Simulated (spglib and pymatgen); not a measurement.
Sr$_{2}$Ti$_{2}$Sb$_{2}$OF$_{2}$ in I4/mmm

Space group I4/mmm (No. 139); a = b = 4.1268 Å, c = 20.9521 Å, α = β = γ = 90.00°

```tsv
atom	site	symmetry	x	y	z
Sr	4e	4mm	0.0000	0.0000	0.3165
Ti	4c	mmm.	0.0000	0.5000	0.0000
Sb	4e	4mm	0.0000	0.0000	0.0957
O	2b	4/mmm	0.0000	0.0000	0.5000
F	4d	-4m2	0.0000	0.5000	0.2500
```

All O atoms are moved by 0.15 Å along [001], the rest is kept.

Give the symmetry of the changed crystal and its independent sites.

Tetragonal, point group 4mm (order 8, from 16), Pearson symbol tI18. Geometry alone; nothing is said of energy. Sites in one of the equivalent settings:

Space group I4mm (No. 107); a = 4.127 Å, b = 4.127 Å, c = 20.952 Å, α = 90.00°, β = 90.00°, γ = 90.00°

```csv
atom,site,symmetry,x,y,z
Sr,2a,4mm,0.0000,0.0000,0.3165
Sr,2a,4mm,0.0000,0.0000,0.6835
Ti,4b,2mm.,0.0000,0.5000,0.0000
Sb,2a,4mm,0.0000,0.0000,0.9043
Sb,2a,4mm,0.0000,0.0000,0.0957
O,2a,4mm,0.0000,0.0000,0.5072
F,4b,2mm.,0.0000,0.5000,0.2500
```

Coordinates from mp-1079717 of the Materials Project (computed, not measured). By spglib and pymatgen, symprec 0.01 Å.
